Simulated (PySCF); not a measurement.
Gas-phase reaction: 4 (CH₃)₂Si ⇌ H₃SiCCH + 3 H₂CSiH₂ + C₃H₈

Method: PySCF energies (xtb for GFN2) plus ideal-gas RRHO corrections (1 bar). † marks an energy on the PBE0/def2-TZVP geometry and frequencies; other levels use their own. CCSD(T) freezes the core. All species are closed-shell singlets. B3LYP is the form with VWN-RPA correlation. No R ln 2 is added for the mirror-image form of (CH₃)₂Si. (CH₃)₂Si, H₂CSiH₂: computed as isolated molecules; such fragments, hydroxides, amides, oligomers or adducts are transient or little studied in the gas. CCSD(T) isn't extrapolated to the basis-set limit; its ΔH°(298 K) is 98.4 kJ in def2-SVP and 121.8 kJ in def2-TZVPP. The harmonic model lacks anharmonicity and excited electronic states, which grow with temperature; levels with a mode under 35 cm⁻¹ are left out. Internal rotation in (CH₃)₂Si, C₃H₈ is treated as a harmonic vibration of one conformer, which makes the entropy rough.

ΔH° and ΔS° at 298 K: B3LYP/def2-TZVP† 106 kJ, 84 J/K; CCSD(T)/def2-TZVPP† 122 kJ, 84 J/K; GFN2-xTB -59 kJ, 70 J/K; PBE/def2-SVP 140 kJ, 85 J/K; PBE/def2-TZVP† 138 kJ, 84 J/K; r2SCAN/def2-TZVP† 108 kJ, 84 J/K.

With the heat capacities included, give log10 K (1 bar) at 600, 1000, 1600, 1800, 2500 K from B3LYP/def2-TZVP†, CCSD(T)/def2-TZVPP†, GFN2-xTB, PBE/def2-SVP, PBE/def2-TZVP†, r2SCAN/def2-TZVP†.


| T (K) | B3LYP/def2-TZVP† | CCSD(T)/def2-TZVPP† | GFN2-xTB | PBE/def2-SVP | PBE/def2-TZVP† | r2SCAN/def2-TZVP† |
|---|---|---|---|---|---|---|
| 600 | -5.0 | -6.4 | 9.0 | -7.9 | -7.8 | -5.2 |
| 1000 | -1.4 | -2.3 | 7.3 | -3.1 | -3.1 | -1.5 |
| 1600 | 0.5 | 0.0 | 6.4 | -0.5 | -0.5 | 0.5 |
| 1800 | 0.9 | 0.5 | 6.2 | 0.0 | 0.0 | 0.9 |
| 2500 | 1.7 | 1.4 | 5.9 | 1.0 | 1.0 | 1.7 |
